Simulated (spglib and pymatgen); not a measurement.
Space group Fm-3m (No. 225); a = b = c = 10.6281 Å, α = β = γ = 90.00°

```
atom  site  symmetry       x       y       z
----  ----  --------  ------  ------  ------
Rb      8c      -43m  0.2500  0.2500  0.2500
Li      4b      m-3m  0.5000  0.5000  0.5000
Bi      4a      m-3m  0.0000  0.0000  0.0000
Cl     24e      4m.m  0.0000  0.0000  0.2555
```

**Question.** Which reflections appear in the electron diffraction pattern down [001]?

**Answer.** one of each Friedel pair, out to 0.56 1/Å (kinematic intensities, thin crystal, no double diffraction; above 0.5 % of the strongest):

```json
[
 {"hkl": "200", "g (1/Å)": "0.188", "d (Å)": "5.314", "I (%)": "3.0"},
 {"hkl": "020", "g (1/Å)": "0.188", "d (Å)": "5.314", "I (%)": "3.0"},
 {"hkl": "220", "g (1/Å)": "0.266", "d (Å)": "3.758", "I (%)": "18"},
 {"hkl": "2 -2 0", "g (1/Å)": "0.266", "d (Å)": "3.758", "I (%)": "18"},
 {"hkl": "400", "g (1/Å)": "0.376", "d (Å)": "2.657", "I (%)": "100"},
 {"hkl": "040", "g (1/Å)": "0.376", "d (Å)": "2.657", "I (%)": "100"},
 {"hkl": "420", "g (1/Å)": "0.421", "d (Å)": "2.377", "I (%)": "1.8"},
 {"hkl": "4 -2 0", "g (1/Å)": "0.421", "d (Å)": "2.377", "I (%)": "1.8"},
 {"hkl": "240", "g (1/Å)": "0.421", "d (Å)": "2.377", "I (%)": "1.8"},
 {"hkl": "2 -4 0", "g (1/Å)": "0.421", "d (Å)": "2.377", "I (%)": "1.8"},
 {"hkl": "440", "g (1/Å)": "0.532", "d (Å)": "1.879", "I (%)": "54"},
 {"hkl": "4 -4 0", "g (1/Å)": "0.532", "d (Å)": "1.879", "I (%)": "54"},
 {"hkl": "600", "g (1/Å)": "0.565", "d (Å)": "1.771", "I (%)": "1.1"},
 {"hkl": "060", "g (1/Å)": "0.565", "d (Å)": "1.771", "I (%)": "1.1"}
]
```

Structure: Materials Project mp-1110684, relaxed with DFT. Analysis: spglib and pymatgen, 0.01 Å.
